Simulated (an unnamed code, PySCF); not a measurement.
Bond stretch in GaMg (anion, charge -1), lowest triplet found (which spin is the ground state isn't settled by this scan).

Levels: UHF/LANL2DZ = unrestricted Hartree-Fock/LANL2DZ, with its core potentials past Ne in PySCF; UCCSD = CCSD on UHF/aug-cc-pVDZ, cores with 3d frozen in the unnamed code; MRCISD+Q = FIC MRCISD+Q on CASSCF(6,8)/aug-cc-pVDZ, cores with 3d frozen (unnamed code).

Energies are in eV, each relative to the lowest point of its own curve between 2.30 and 3.30 Å, where full CI is lowest.

| R / Å | UHF/LANL2DZ | UCCSD | MRCISD+Q |
|---|---|---|---|
| 1.91 | 2.812 | 2.891 | 2.892 |
| 2.03 | 1.759 | 1.835 | 1.828 |
| 2.19 | 0.851 | 0.928 | 0.913 |
| 2.30 | 0.469 | 0.540 | 0.522 |
| 2.40 | 0.245 | 0.305 | 0.286 |
| 2.52 | ? | 0.131 | ? |
| 2.60 | 0.034 | 0.063 | ? |
| 2.66 | 0.011 | 0.031 | ? |
| 2.73 | 0.000 | 0.009 | 0.002 |
| 2.82 | 0.004 | 0.000 | 0.000 |
| 2.95 | 0.031 | ? | 0.026 |
| 3.11 | ? | 0.056 | 0.151 |
| 3.30 | 0.081 | 0.081 | 0.187 |

Q: What belongs in the gaps?

A: 
- 2.52, UHF/LANL2DZ: 0.089
- 2.52, MRCISD+Q: 0.113
- 2.60, MRCISD+Q: 0.048
- 2.66, MRCISD+Q: 0.019
- 2.95, UCCSD: 0.014
- 3.11, UHF/LANL2DZ: 0.075

The scan ran from 1.91 to 9.00 Å; beyond the distances shown full CI changes its symmetry label. The unrestricted determinant behind UHF/LANL2DZ is spin-contaminated at 1.91 to 3.30 Å (<S²> up to 2.7, against 2.00 for a pure triplet). Where the anion isn't bound against loss of the electron, the finite basis alone holds it. The unrestricted determinant behind UCCSD is spin-contaminated at 1.91 to 3.11 Å (<S²> up to 2.7, against 2.00 for a pure triplet). The natural occupations jump between 2.95 and 3.11 Å in the active space behind MRCISD+Q.
